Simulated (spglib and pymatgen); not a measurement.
## TcP4: one structure

The cell below is in an arbitrary setting: basis, origin, orientation and order of atoms are not standard.

```
CELL_PARAMETERS angstrom
      8.98650     1.92216    -0.94305
     -1.33099     3.92151    -4.69022
     -2.32874    12.06611     2.40265
ATOMIC_POSITIONS crystal
  P  0.64355 0.73117 0.20282
  P  0.55855 0.23117 0.70282
  P  0.63342 0.50747 0.86899
  P  0.05855 0.73639 0.70282
  P  0.80774 0.46414 0.21445
  P  0.79737 0.25460 0.87194
  P  0.13342 0.12775 0.86899
  P  0.55855 0.37047 0.06352
  P  0.40473 0.23214 0.39440
  P  0.14355 0.23639 0.20282
  P  0.29737 0.37472 0.87194
  P  0.89436 0.98016 0.71445
  P  0.79737 0.73214 0.89440
  P  0.39436 0.12670 0.05189
  P  0.56868 0.47911 0.39735
  P  0.06868 0.09939 0.39735
  P  0.56868 0.00747 0.36899
  P  0.90473 0.35226 0.39440
  P  0.40473 0.75460 0.37194
  P  0.06868 0.62775 0.36899
  P  0.29737 0.85226 0.89440
  P  0.30774 0.64272 0.55189
  P  0.89436 0.14272 0.05189
  P  0.30774 0.48016 0.21445
  P  0.39436 0.96414 0.71445
  P  0.80774 0.62670 0.55189
  P  0.90473 0.87472 0.37194
  P  0.63342 0.97911 0.89735
  P  0.05855 0.87569 0.06352
  P  0.13342 0.59939 0.89735
  P  0.14355 0.37569 0.56352
  P  0.64355 0.87047 0.56352
  Tc 0.46006 0.75784 0.05744
  Tc 0.24204 0.00048 0.55744
  Tc 0.96006 0.34902 0.70890
  Tc 0.74204 0.10638 0.20890
  Tc 0.46006 0.60638 0.70890
  Tc 0.96006 0.50048 0.05744
  Tc 0.24204 0.84902 0.20890
  Tc 0.74204 0.25784 0.55744
```

Question: What is the symmetry of this crystal? Give space group, standard cell and sites.

Answer: Orthorhombic, point group mmm, Pearson symbol oP40; the primitive cell holds 40 atoms. Sites, in one of the equivalent choices of origin:

Space group Pbca (No. 61); a = 6.2568 Å, b = 9.2380 Å, c = 10.8461 Å, α = β = γ = 90.00°

| atom | site | symmetry | x | y | z |
|---|---|---|---|---|---|
| Tc | 8c | 1 | 0.1213 | 0.1090 | 0.0757 |
| P | 8c | 1 | 0.0026 | 0.2075 | 0.4303 |
| P | 8c | 1 | 0.0601 | 0.2824 | 0.2358 |
| P | 8c | 1 | 0.3101 | 0.4463 | 0.2388 |
| P | 8c | 1 | 0.2580 | 0.0433 | 0.4187 |

Structure: Materials Project mp-28026, relaxed with DFT. Analysis: spglib and pymatgen, 0.01 Å.
